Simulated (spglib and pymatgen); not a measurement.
```cif
data_Cs8F24Na4Sc4
_chemical_formula_sum 'Cs8 Na4 Sc4 F24'
_space_group_name_H-M_alt 'Fm-3m'
_space_group_IT_number 225
_space_group_name_Hall '-F 4 2 3'
_cell_length_a 8.99290
_cell_length_b 8.99290
_cell_length_c 8.99290
_cell_angle_alpha 90.000
_cell_angle_beta 90.000
_cell_angle_gamma 90.000
loop_
_atom_site_label
_atom_site_type_symbol
_atom_site_symmetry_multiplicity
_atom_site_Wyckoff_symbol
_atom_site_fract_x
_atom_site_fract_y
_atom_site_fract_z
_atom_site_occupancy
Cs1 Cs 8 c 0.25000 0.25000 0.25000 1
Na1 Na 4 b 0.50000 0.50000 0.50000 1
Sc1 Sc 4 a 0.00000 0.00000 0.00000 1
F1 F 24 e 0.00000 0.00000 0.22856 1
```

Question: Treat the ions as point charges Cs +1, Na +1, Sc +3, F -1: what are the Madelung potentials and the lattice sum per formula unit?

Answer: Ewald energy -90.28 eV per Cs2NaScF6 (-8711 kJ/mol). Potentials: Cs (8c) -8.59 V, Na (4b) -11.95 V, Sc (4a) -28.30 V, F (24e) 11.09 V (zero of potential: the cell average). This is the point-charge term alone, without repulsion, polarisation or covalency.

Structure: Materials Project mp-6204, relaxed with DFT. By spglib and pymatgen, symprec 0.01 Å.
